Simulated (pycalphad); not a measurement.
All values are pycalphad results on the COST 507 light-alloy database (1999) (1 atm), not direct measurements. These are 1990s assessments: newer ones move some temperatures and phases. Phase fractions are per mole of atoms.

**Question.** Give the equilibrium state of Ti-95.4W (at.%) at 3550 K.

**Answer.** 
```
T = 3550.00 K, P = 101325 Pa, N = 1 mol of atoms
G = -271954 J/mol, H = 123545 J/mol, S = 111.41 J/(mol K)  (SER reference)
chemical potentials (J/mol): Ti -345049, W -268429
phase             fraction      x(Ti)       x(W)
BCC_A2              0.7359     0.0257     0.9743
LIQUID              0.2641     0.1025     0.8975
```

BCC_A2 is bcc.
